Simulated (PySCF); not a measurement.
Gas-phase reaction: 2 InCl₃ + InH₃ = 3 InHCl₂

Computed with PySCF and rigid-rotor harmonic-oscillator thermochemistry at 1 bar. † marks an energy on the PBE0/def2-TZVP geometry and frequencies. MP2 and CCSD(T) freeze the core. All species are closed-shell singlets. B3LYP is the form with VWN-RPA correlation. In: scalar-relativistic def2 core potential, no spin-orbit coupling. InH₃, InHCl₂: computed as isolated molecules; such fragments, hydroxides, amides, oligomers or adducts are transient or little studied in the gas. MP2 isn't extrapolated to the basis-set limit. CCSD(T) isn't extrapolated to the basis-set limit.

PBE0/def2-QZVP† gives ΔH°(298 K) = -58 kJ.

What do CCSD(T)/def2-TZVPP†, MP2/def2-TZVPP†, B3LYP/def2-TZVP† give?

CCSD(T)/def2-TZVPP†: -51 kJ; MP2/def2-TZVPP†: -53 kJ; B3LYP/def2-TZVP†: -58 kJ. For scale, ΔH°(298 K) is -58 kJ at this level, -54 kJ at ωB97M-V/def2-TZVP†, and runs from -66 to -40 kJ over the 18 levels computed.
